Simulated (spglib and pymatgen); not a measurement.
```yaml
crystal:
  lattice:
    - [0.00000, 3.66090, 3.66090]
    - [3.66090, 0.00000, 3.66090]
    - [3.66090, 3.66090, 0.00000]
  atoms:
    - { symbol: Eu, position: [0.00000, 0.00000, 0.00000] }
    - { symbol: Cd, position: [0.25000, 0.25000, 0.25000] }
    - { symbol: Cd, position: [0.75000, 0.75000, 0.75000] }
    - { symbol: Cd, position: [0.50000, 0.50000, 0.50000] }
```

Q: Compute the reciprocal basis b1, b2, b3 (a_i·b_j = 2π δ_ij).

A: rows in 1/Å:
```
-0.8581   0.8581   0.8581
 0.8581  -0.8581   0.8581
 0.8581   0.8581  -0.8581
```

Zone volume 2.528 Å⁻³.

Q: How many irreducible k-points remain of a Γ-centred 10×10×10 mesh, with time reversal?

A: 47 of 1000.

The structure is the DFT-relaxed one (GGA, GGA+U or r2SCAN) of Materials Project entry mp-864634. Worked out with spglib and pymatgen to 0.01 Å.
